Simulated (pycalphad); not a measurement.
Source of the numbers: pycalphad with the COST 507 light-alloy database (1999); pressure 1 atm. The database dates from 1999; later assessments differ in places, in temperatures and in the compounds included. Amounts are mole fractions of atoms. Kinetics are ignored, which matters at the lower temperatures.

Task: Give the equilibrium state of Al-2.09Mg-0.6Li (at.%) at 107 °C.

Result: FCC_A1, fraction 0.985, with 1.5 Mg, 0.61 Li at.%; ALMG_BETA, fraction 0.015, with 38.9 Mg, no Li at.%.

Task: Give the equilibrium state of Al-2.09Mg-0.6Li (at.%) at 87 °C.

Result: 
```
T = 360.00 K, P = 101325 Pa, N = 1 mol of atoms
G = -10750 J/mol, H = 1468 J/mol, S = 33.94 J/(mol K)  (SER reference)
chemical potentials (J/mol): Al -10389, Mg -17327, Li -46265
phase             fraction      x(Al)      x(Mg)      x(Li)
FCC_A1              0.9757     0.9822     0.0121     0.0057
ALMG_BETA           0.0233     0.6114     0.3886       none
ALLI                0.0010     0.5237   3.65e-05     0.4762
```

Database names, with the compositions (at.%) that they take in these runs: ALMG_BETA: Al 61 Mg 39; ALLI: Al 52 Li 48. FCC_A1 is fcc. An entry "none" or "no" means that the model of the phase leaves that element out.
